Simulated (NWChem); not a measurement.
|  | SMILES | formula | geometry optimised at |
|---|---|---|---|
| A | C(/N=C/C#N)=O | C3H2N2O | PBE0/def2-SVP |
| B | N(B(C)F)C | C2H7BFN | B3LYP/6-31G* (spherical d) |
| C | C1(N=CC=N1)=O | C3H2N2O | PBE0/def2-SVP |
| D | CCN[SiH3] | C2H9NSi | PBE0/def2-SVP |

**Question.** Rank by dipole moment, lowest first, as NWChem gives it at Hartree-Fock/def2-TZVP. Flexible species stand in one conformer each, which need not be the lowest.

**Answer.** D (1.22 D), B (2.23 D), A (2.75 D), C (5.87 D)
